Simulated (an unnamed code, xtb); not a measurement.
One start, two levels: [Ga(Me)2(NH2)]+, start shape: pyramidal, angles summing to 284°.

```xyz
12

Ga     0.3357     0.8877     0.6493
C      1.4660    -0.7092     0.0976
H      1.8824    -0.5732    -0.9025
H      0.8751    -1.6273     0.0960
H      2.3016    -0.8395     0.7883
C     -1.3702    -0.1954     0.8797
H     -1.7716    -0.4809    -0.0958
H     -2.1356     0.3879     1.3975
H     -1.1866    -1.1109     1.4475
N     -0.0455     1.3936    -1.0655
H     -0.9721     1.4271    -1.4660
H      0.6210     1.4401    -1.8262
```
Charge +1, spin multiplicity 2.

With GFN2-xTB (xtb) the first stationary point (minimum) lies 35.1 kcal/mol below the start; the intended bonds are there, in a shape that is trigonal planar; point group C2v.

### Question
What does B3LYP (VWN5)/def2-TZVP, unrestricted as run in the unnamed code give from the same start?

### Answer
The same connectivity: the first stationary point (minimum) lies 52.9 kcal/mol below the start; the intended bonds are there, in a shape that is planar with angles of 107°, 107° and 145°; point group C2v.
Bonds (Å): Ga1–C2 1.964, Ga1–C6 1.964, Ga1–N10 2.023, C2–H3 1.090, C2–H4 1.089, C2–H5 1.091, C6–H7 1.090, C6–H8 1.090, C6–H9 1.089, N10–H11 1.023, N10–H12 1.023; angles (°): C2–Ga1–C6 145.0, C2–Ga1–N10 107.5, C6–Ga1–N10 107.5, Ga1–C2–H3 109.5, Ga1–C2–H4 108.5, Ga1–C2–H5 109.5, H3–C2–H4 110.1, H3–C2–H5 109.1, H4–C2–H5 110.1, Ga1–C6–H7 109.5, Ga1–C6–H8 109.5, Ga1–C6–H9 108.5, H7–C6–H8 109.1, H7–C6–H9 110.1 (the first ones only). GFN2-xTB: This xTB method has no spin polarisation; the multiplicity only sets the occupations.
B3LYP (VWN5): <S²> = 0.76. Bonds are judged by distance (1.2 times the sum of covalent radii, 1.32 for bridging hydrogen, 1.5 where pieces are held stiffly; atoms across a flat four-ring of two O, N, S or halogen bridges, and doubly bridged s-block atoms, are not joined).
